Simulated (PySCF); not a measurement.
Gas-phase reaction: SF₆ + 2 O = SF₄ + 2 FO

Method: PySCF energies (xtb for GFN2) plus ideal-gas RRHO corrections (1 bar). Table values come from the NASA 1993 polynomials. † marks an energy on the PBE0/def2-TZVP geometry and frequencies; other levels use their own. CCSD(T) freezes the core. 6-31G* has spherical d functions here. Open shells (unrestricted): O (multiplicity 3), FO (multiplicity 2); the rest are closed-shell singlets. GFN2 has no spin-polarisation term. Spin-orbit splitting is ignored; it lowers the true energy and changes the entropy of O, FO. CCSD(T) isn't extrapolated to the basis-set limit. The table's entry may be an old estimate for SF₄, FO (not checked at source).

```json
[
 {"level": "table", "ΔH°(298 K), kJ": "176.5"},
 {"level": "BLYP/def2-TZVP†", "ΔH°(298 K), kJ": "-13.7"},
 {"level": "CCSD(T)/def2-TZVPP†", "ΔH°(298 K), kJ": "?"},
 {"level": "GFN2-xTB", "ΔH°(298 K), kJ": "-302.3"},
 {"level": "HF/6-31G*", "ΔH°(298 K), kJ": "?"},
 {"level": "HF/def2-TZVP†", "ΔH°(298 K), kJ": "473.4"},
 {"level": "M06-2X/def2-TZVP†", "ΔH°(298 K), kJ": "186.7"},
 {"level": "PBE/def2-SVP", "ΔH°(298 K), kJ": "-14.7"},
 {"level": "PBE0/def2-SVP†", "ΔH°(298 K), kJ": "?"},
 {"level": "PBE0/def2-TZVP", "ΔH°(298 K), kJ": "145.7"},
 {"level": "ωB97M-V/def2-TZVP†", "ΔH°(298 K), kJ": "?"}
]
```

Question: What belongs in the gaps?

Answer: 
- CCSD(T)/def2-TZVPP†, ΔH°(298 K), kJ: 201.0
- HF/6-31G*, ΔH°(298 K), kJ: 439.0
- PBE0/def2-SVP†, ΔH°(298 K), kJ: 118.7
- ωB97M-V/def2-TZVP†, ΔH°(298 K), kJ: 150.5
